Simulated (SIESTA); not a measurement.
Band structure of Li2Cu3Ge (P1, 6 atoms in the cell).

```yaml
crystal:
  lattice:
    - [2.48373, 1.43398, 3.94919]
    - [-2.48373, 1.43398, 3.94919]
    - [0.00000, -2.86796, 3.94919]
  atoms:
    - { symbol: Li, position: [0.63396, 0.62056, 0.63281] }
    - { symbol: Li, position: [0.37594, 0.36832, 0.37588] }
    - { symbol: Cu, position: [0.99487, 0.50369, 0.00760] }
    - { symbol: Cu, position: [0.98554, 0.01702, 0.49361] }
    - { symbol: Cu, position: [0.52192, 0.98895, 0.98950] }
    - { symbol: Ge, position: [0.98777, 0.00147, 0.00061] }
```

Method: LDA PW92, numerical atomic orbitals DZP, PseudoDojo LDA standard norm-conserving potentials (rewritten from UPF to PSML) (SIESTA).

Settings: XC.functional = LDA; XC.authors = PW92; potentials = PseudoDojo LDA standard; PAO.BasisSize = DZP; PAO.EnergyShift = 0.01 Ry; MeshCutoff = 400 Ry; kgrid.MonkhorstPack = 4 4 4; OccupationFunction = MP; OccupationMPOrder = 0; ElectronicTemperature = 100 meV; PAO.Polarization.NonPerturbative = true; MaxSCFIterations = 150; SCF.Mixer.Method = Pulay; SCF.Mixer.Weight = 0.2.

The starting cell comes from a database of computed structures (which also holds hypothetical and non-ambient phases and stackings), without a prior relaxation at this level. Its atoms were displaced at random from the sites of space group no. 166. Spin polarisation is off. Values carry the incompleteness of an atom-centred basis.

Levels in eV from the Fermi level, bands 35 to 40:
```csv
point,35,36,37,38,39,40
Γ,-2.18,-1.55,-1.18,-1.15,0.74,0.95
L,-2.31,-2.19,-1.18,-0.65,-0.17,1.27
B1,-2.38,-2.33,-1.91,-1.57,1.33,1.85
B,-2.38,-2.32,-1.90,-1.57,1.33,1.84
Z,-2.19,-1.55,-0.73,0.46,0.54,0.70
X,-2.44,-2.36,-1.72,-1.23,-0.73,2.21
Q,-2.44,-2.35,-1.72,-1.22,-0.73,2.20
F,-2.33,-2.20,-1.69,-0.70,-0.65,0.10
P1,-2.31,-2.29,-2.17,-0.56,0.18,1.78
P,-2.31,-2.30,-2.14,-0.55,0.15,1.79
```

Bands cross the Fermi level along this path, so the cell is metallic at this level.

Higher empty bands are left out: an atom-centred basis made for the valence describes them poorly.
